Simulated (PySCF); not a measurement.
Gas-phase reaction: Hg + F2 = HgF2

Method: PySCF energies plus ideal-gas RRHO corrections (1 bar). † marks an energy on the PBE0/def2-TZVP geometry and frequencies. MP2 and CCSD(T) freeze the core. All species are closed-shell singlets. Hg: scalar-relativistic def2 core potential, no spin-orbit coupling. MP2 isn't extrapolated to the basis-set limit; its ΔH°(298 K) is -298.0 kJ in def2-SVP and -345.5 kJ in def2-TZVPP. CCSD(T) isn't extrapolated to the basis-set limit; its ΔH°(298 K) is -299.5 kJ in def2-SVP and -339.4 kJ in def2-TZVPP. The harmonic model lacks anharmonicity and excited electronic states, which grow with temperature; levels with a mode under 35 cm⁻¹ are left out. Warning, large T1 diagnostic: HgF2 (CCSD(T)/def2-SVP†).

ΔH° and ΔS° at 298 K: BLYP/def2-TZVP† -328 kJ, -112 J/K; CCSD(T)/def2-SVP† -300 kJ, -112 J/K; MP2/def2-TZVPP† -346 kJ, -112 J/K; PBE/def2-TZVP† -344 kJ, -112 J/K; r2SCAN/def2-TZVP† -375 kJ, -112 J/K; LDA/def2-TZVP† -386 kJ, -112 J/K.

Problem. With the heat capacities included, give log10 K (1 bar) at 800, 1000, 1200, 2000, 2500 K from BLYP/def2-TZVP†, CCSD(T)/def2-SVP†, MP2/def2-TZVPP†, PBE/def2-TZVP†, r2SCAN/def2-TZVP†, LDA/def2-TZVP†.

Solution. 
| T (K) | BLYP/def2-TZVP† | CCSD(T)/def2-SVP† | MP2/def2-TZVPP† | PBE/def2-TZVP† | r2SCAN/def2-TZVP† | LDA/def2-TZVP† |
|---|---|---|---|---|---|---|
| 800 | 15.6 | 13.8 | 16.8 | 16.6 | 18.7 | 19.4 |
| 1000 | 11.4 | 9.9 | 12.3 | 12.2 | 13.8 | 14.4 |
| 1200 | 8.6 | 7.3 | 9.3 | 9.2 | 10.6 | 11.1 |
| 2000 | 2.9 | 2.2 | 3.4 | 3.3 | 4.2 | 4.5 |
| 2500 | 1.3 | 0.7 | 1.6 | 1.6 | 2.3 | 2.5 |
